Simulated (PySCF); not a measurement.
Gas-phase reaction: 3 Si + 3 H2 ⇌ c-Si3H6

Method: PySCF energies (xtb for GFN2) plus ideal-gas RRHO corrections (1 bar). † marks an energy on the PBE0/def2-TZVP geometry and frequencies; other levels use their own. MP2 and CCSD(T) freeze the core. 6-31G* has spherical d functions here. Open shells (unrestricted): Si (multiplicity 3); the rest are closed-shell singlets. GFN2 has no spin-polarisation term. Spin-orbit splitting is ignored; it lowers the true energy and changes the entropy of Si. B3LYP is the form with VWN-RPA correlation. c-Si3H6: computed as isolated molecules; such fragments, hydroxides, amides, oligomers or adducts are transient or little studied in the gas. MP2 isn't extrapolated to the basis-set limit. CCSD(T) isn't extrapolated to the basis-set limit.

```
level                ΔH°(298 K), kJ
-------------------  --------------
B3LYP/6-31G*                    [?]
BLYP/def2-TZVP†               -1021
CCSD(T)/def2-TZVPP†             [?]
GFN2-xTB                        [?]
HF/6-31G*                       [?]
HF/def2-TZVP†                  -800
M06-2X/def2-TZVP†             -1102
MP2/def2-SVP†                 -1027
MP2/def2-TZVPP†               -1081
PBE/def2-TZVP†                -1129
PBE0/def2-TZVP                -1136
```

Question: Some entries are withheld; supply them.

Answer: 
- B3LYP/6-31G*, ΔH°(298 K), kJ: -1033
- CCSD(T)/def2-TZVPP†, ΔH°(298 K), kJ: -1057
- GFN2-xTB, ΔH°(298 K), kJ: -1244
- HF/6-31G*, ΔH°(298 K), kJ: -771
